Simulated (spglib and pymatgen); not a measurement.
**Pr₃Si₂ in P4/mbm**

```cif
data_Pr6Si4
_chemical_formula_sum 'Pr6 Si4'
_space_group_name_H-M_alt 'P4/mbm'
_space_group_IT_number 127
_space_group_name_Hall '-P 4 2ab'
_cell_length_a 7.85048
_cell_length_b 7.85048
_cell_length_c 4.41078
_cell_angle_alpha 90.000
_cell_angle_beta 90.000
_cell_angle_gamma 90.000
loop_
_atom_site_label
_atom_site_type_symbol
_atom_site_symmetry_multiplicity
_atom_site_Wyckoff_symbol
_atom_site_fract_x
_atom_site_fract_y
_atom_site_fract_z
_atom_site_occupancy
Pr1 Pr 2 a 0.00000 0.00000 0.00000 1
Pr2 Pr 4 h 0.17670 0.32330 0.50000 1
Si1 Si 4 g 0.39029 0.10971 0.00000 1
```

Task: Describe the stacking of atomic layers parallel to (100) and the surface mesh of an ideal cut.

Result: Surface mesh 4.411 Å × 7.850 Å, angle 90.0°, area 34.63 Å². The stacking repeats (up to a lateral shift) every 7.850 Å. Layers (atoms within 0.1 Å grouped), per mesh:

```tsv
layer	height (Å)	atoms	gap to next (Å)
1	0.00	Pr	0.53
2	0.53	Si	0.86
3	1.39	Pr	0.86
4	2.25	Si	0.53
5	2.77	Pr	1.15
6	3.93	Pr	0.53
7	4.45	Si	0.86
8	5.31	Pr	0.86
9	6.17	Si	0.53
10	6.70	Pr	1.15
```

Coordinates from mp-1079937 of the Materials Project (computed, not measured). By spglib and pymatgen, symprec 0.01 Å.
